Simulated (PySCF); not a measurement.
Gas-phase reaction: NH + SiH₃Cl + H₃SiSiCl₃ ⇌ H₂SiNH + 2 SiH₂Cl₂

Energies from PySCF (xtb for GFN2), thermal terms from the rigid-rotor harmonic-oscillator model, ideal gas at 1 bar. † marks an energy on the PBE0/def2-TZVP geometry and frequencies; other levels use their own. Open shells (unrestricted): NH (multiplicity 3); the rest are closed-shell singlets. GFN2 has no spin-polarisation term. H₃SiSiCl₃, H₂SiNH: computed as isolated molecules; such fragments, hydroxides, amides, oligomers or adducts are transient or little studied in the gas.

GFN2-xTB gives ΔH°(298 K) = -609 kJ.

Q: What do PBE/def2-SVP, HF/def2-TZVP†, PBE0/def2-QZVP† give?

A: PBE/def2-SVP: -228 kJ; HF/def2-TZVP†: -57 kJ; PBE0/def2-QZVP†: -214 kJ. For scale, ΔH°(298 K) is -609 kJ at this level, -229 kJ at ωB97M-V/def2-TZVP†, and runs from -609 to -27 kJ over the 19 levels computed († marks an energy on the PBE0/def2-TZVP geometry).
